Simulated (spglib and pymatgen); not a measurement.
# Tb$_{4}$Te$_{3}$N$_{2}$: one structure

```cif
data_N8Tb16Te12
_chemical_formula_sum 'Tb16 Te12 N8'
_space_group_name_H-M_alt 'Pnna'
_space_group_IT_number 52
_space_group_name_Hall '-P 2a 2bc'
_cell_length_a 7.31725
_cell_length_b 11.67184
_cell_length_c 11.05868
_cell_angle_alpha 90.000
_cell_angle_beta 90.000
_cell_angle_gamma 90.000
loop_
_space_group_symop_operation_xyz
  'x, y, z'
  '-x, -y, -z'
  '-x+1/2, -y, z'
  'x+1/2, y, -z'
  'x, -y+1/2, -z+1/2'
  '-x, y+1/2, z+1/2'
  '-x+1/2, y+1/2, -z+1/2'
  'x+1/2, -y+1/2, z+1/2'
loop_
_atom_site_label
_atom_site_type_symbol
_atom_site_symmetry_multiplicity
_atom_site_Wyckoff_symbol
_atom_site_fract_x
_atom_site_fract_y
_atom_site_fract_z
_atom_site_occupancy
Tb1 Tb 8 e 0.16418 0.15313 0.11749 1
Tb2 Tb 8 e 0.02531 0.59143 0.17714 1
Te1 Te 4 c 0.75000 0.00000 0.10925 1
Te2 Te 8 e 0.36888 0.16197 0.58141 1
N1 N 4 c 0.25000 0.00000 0.22546 1
N2 N 4 d 0.34222 0.25000 0.25000 1
```

### Question
Which lines does a powder of this crystal give with Cu Kα radiation (λ = 1.54184 Å)?

### Answer
Simulated powder pattern, Cu Kα, λ = 1.54184 Å (kinematic, ideal powder, no thermal factors, no anomalous dispersion; the 30 strongest lines at most, above 1 %, up to 2θ = 90°):

| 2θ (°) | d (Å) | I/Imax (%) | hkl |
|---|---|---|---|
| 14.52 | 6.102 | 6.7 | (101) |
| 25.31 | 3.519 | 31 | (122) |
| 26.78 | 3.329 | 30 | (211) |
| 27.18 | 3.281 | 23 | (131) |
| 28.16 | 3.168 | 32 | (113) |
| 29.27 | 3.051 | 7.7 | (202) |
| 29.94 | 2.985 | 59 | (221) |
| 30.64 | 2.918 | 100 | (132)+(040) |
| 32.38 | 2.765 | 23 | (004) |
| 34.06 | 2.632 | 6.7 | (141) |
| 35.41 | 2.535 | 28 | (213) |
| 36.93 | 2.434 | 7.0 | (142) |
| 37.92 | 2.372 | 9.9 | (223) |
| 38.06 | 2.364 | 25 | (124) |
| 38.58 | 2.334 | 24 | (311) |
| 40.37 | 2.234 | 11 | (241) |
| 41.41 | 2.180 | 9.7 | (151) |
| 41.56 | 2.173 | 8.6 | (015) |
| 41.95 | 2.154 | 9.5 | (134) |
| 44.61 | 2.031 | 12 | (331) |
| 45.25 | 2.004 | 13 | (313) |
| 46.02 | 1.972 | 7.4 | (053) |
| 47.76 | 1.904 | 6.1 | (153) |
| 50.71 | 1.800 | 8.6 | (225) |
| 53.34 | 1.718 | 10 | (260) |
| 56.68 | 1.624 | 6.7 | (136) |
| 58.09 | 1.588 | 7.0 | (245) |
| 60.36 | 1.534 | 8.4 | (353) |
| 66.58 | 1.404 | 9.0 | (512) |
| 70.37 | 1.338 | 6.1 | (066) |

Coordinates from mp-1201395 of the Materials Project (computed, not measured). Analysis: spglib and pymatgen, 0.01 Å.
